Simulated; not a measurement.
The band gap in a series of structures.

Cell A: Si (P6₃/mmc), 4 atoms in the cell; this is a structure built by hand that this text hasn't matched to a measured one, k-point mesh 12×12×6 on the run's own vectors.
```
CELL_PARAMETERS angstrom
      3.85146     0.00000     0.00000
     -1.92573     3.33546     0.00000
      0.00000     0.00000     6.36487
ATOMIC_POSITIONS crystal
  Si 0.33333 0.66667 0.56295
  Si 0.33333 0.66667 0.93705
  Si 0.66667 0.33333 0.06295
  Si 0.66667 0.33333 0.43705
```

Cell B: Si (R-3m), 6 atoms in the cell; this is a structure built by hand that this text hasn't matched to a measured one, k-point mesh 10×10×10 on the run's own vectors.
```yaml
crystal:
  lattice:
    - [-1.92815, 3.33965, 0.00000]
    - [-3.85629, 0.00000, 0.00000]
    - [-1.92815, 1.11322, 9.52141]
  atoms:
    - { symbol: Si, position: [0.26409, 0.26409, 0.20774] }
    - { symbol: Si, position: [0.18064, 0.18064, 0.45807] }
    - { symbol: Si, position: [0.81936, 0.81936, 0.54193] }
    - { symbol: Si, position: [0.73591, 0.73591, 0.79226] }
    - { symbol: Si, position: [0.04140, 0.04140, 0.87581] }
    - { symbol: Si, position: [0.95860, 0.95860, 0.12419] }
```

Cell C: Si (P6₃/mmc), 8 atoms in the cell; this is a structure built by hand that this text hasn't matched to a measured one, k-point mesh 12×12×4 on the run's own vectors.
```
CELL_PARAMETERS angstrom
      3.85889     0.00000     0.00000
     -1.92944     3.34189     0.00000
      0.00000     0.00000    12.67583
ATOMIC_POSITIONS crystal
  Si 0.66667 0.33333 0.65591
  Si 0.66667 0.33333 0.84409
  Si 0.00000 0.00000 0.90674
  Si 0.00000 0.00000 0.09326
  Si 0.33333 0.66667 0.15591
  Si 0.33333 0.66667 0.34409
  Si 0.00000 0.00000 0.40674
  Si 0.00000 0.00000 0.59326
```

Cell D: Si (P6₃/mmc), 12 atoms in the cell; this is a structure built by hand that this text hasn't matched to a measured one, k-point mesh 12×12×2 on the run's own vectors.
```
CELL_PARAMETERS angstrom
      3.86189     0.00000     0.00000
     -1.93095     3.34450     0.00000
      0.00000     0.00000    18.98947
ATOMIC_POSITIONS crystal
  Si 0.00000 0.00000 0.68718
  Si 0.00000 0.00000 0.81282
  Si 0.33333 0.66667 0.85460
  Si 0.33333 0.66667 0.97920
  Si 0.66667 0.33333 0.02080
  Si 0.66667 0.33333 0.14540
  Si 0.00000 0.00000 0.18718
  Si 0.00000 0.00000 0.31282
  Si 0.66667 0.33333 0.35460
  Si 0.66667 0.33333 0.47920
  Si 0.33333 0.66667 0.52080
  Si 0.33333 0.66667 0.64540
```

All numbers come from an electronic-structure code, plane waves with PAW, the program's default PAW set, cutoff 500 eV. The structures are at rest with PBE; other levels are single points on them. Neutral cells; Fermi-Dirac smearing of at most 0.05 eV in the solids, energies taken to zero width. The lattices are those relaxed with PBE, so at other levels the solids can be strained. Cells are local rest points, mostly with their start's symmetry. A dispersion term ran beside these levels; it doesn't touch the electrons. Gaps are highest filled to lowest empty Kohn-Sham level on the run's k-point mesh, states of defects and surfaces included; edges off the mesh make the true gap smaller, and under 0.08 eV counts as none; a gap is called direct where the least direct separation is within 0.02 eV of it.

Question: What does r2SCAN give for the band gap of each cell (eV)?

Answer: 
```csv
system,r2SCAN
A,0.63 (indirect)
B,0.72 (indirect)
C,0.79 (indirect)
D,0.79 (indirect)
```

With r2SCAN the value is lowest for A and highest for C and D.
